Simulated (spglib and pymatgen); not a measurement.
Space group P-3m1 (No. 164); a = 4.9244 Å, b = 4.9244 Å, c = 8.0465 Å, α = 90.00°, β = 90.00°, γ = 120.00°

```tsv
atom	site	symmetry	x	y	z
Zr	2d	3m.	0.3333	0.6667	0.0666
Nb	2d	3m.	0.3333	0.6667	0.4442
Fe	1b	-3m.	0.0000	0.0000	0.5000
Fe	1a	-3m.	0.0000	0.0000	0.0000
Fe	6i	.m.	0.3358	0.1679	0.2554
```

In the conventional cell, repeated periodically, the Fe atom at (0.0000, 0.0000, 0.0000) of the first cell is replaced by Sc; no atom relaxes.

Q: Give the symmetry of the changed crystal and its independent sites.

A: Trigonal, point group -3m (order 12, from 12), Pearson symbol hP12. (No energy is implied.) Sites in one of the equivalent settings:

Space group P-3m1 (No. 164); a = 4.924 Å, b = 4.924 Å, c = 8.046 Å, α = 90.00°, β = 90.00°, γ = 120.00°

```json
[
 {"atom": "Zr", "site": "2d", "symmetry": "3m.", "x": "0.3333", "y": "0.6667", "z": "0.0666"},
 {"atom": "Nb", "site": "2d", "symmetry": "3m.", "x": "0.3333", "y": "0.6667", "z": "0.4442"},
 {"atom": "Fe", "site": "1b", "symmetry": "-3m.", "x": "0.0000", "y": "0.0000", "z": "0.5000"},
 {"atom": "Sc", "site": "1a", "symmetry": "-3m.", "x": "0.0000", "y": "0.0000", "z": "0.0000"},
 {"atom": "Fe", "site": "6i", "symmetry": ".m.", "x": "0.3358", "y": "0.1679", "z": "0.2554"}
]
```

Structure: Materials Project mp-1215290, relaxed with DFT. Analysis: spglib and pymatgen, 0.01 Å.
